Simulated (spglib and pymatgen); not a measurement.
## Er2CdGe2 in P4/mbm

Space group P4/mbm (No. 127); a = b = 7.2307 Å, c = 4.1263 Å, α = β = γ = 90.00°

| atom | site | symmetry | x | y | z |
|---|---|---|---|---|---|
| Er | 4h | m.2m | 0.1784 | 0.3216 | 0.5000 |
| Cd | 2a | 4/m.. | 0.0000 | 0.0000 | 0.0000 |
| Ge | 4g | m.2m | 0.3782 | 0.1218 | 0.0000 |

Problem. Generate every atomic position in the conventional cell.

Solution. 10 atoms, in fractional coordinates:

| atom | x | y | z |
|---|---|---|---|
| Er | 0.1784 | 0.3216 | 0.5000 |
| Er | 0.3216 | 0.8216 | 0.5000 |
| Er | 0.6784 | 0.1784 | 0.5000 |
| Er | 0.8216 | 0.6784 | 0.5000 |
| Cd | 0.0000 | 0.0000 | 0.0000 |
| Cd | 0.5000 | 0.5000 | 0.0000 |
| Ge | 0.1218 | 0.6218 | 0.0000 |
| Ge | 0.3782 | 0.1218 | 0.0000 |
| Ge | 0.6218 | 0.8782 | 0.0000 |
| Ge | 0.8782 | 0.3782 | 0.0000 |

Structure: Materials Project mp-1079052, relaxed with DFT. By spglib and pymatgen, symprec 0.01 Å.
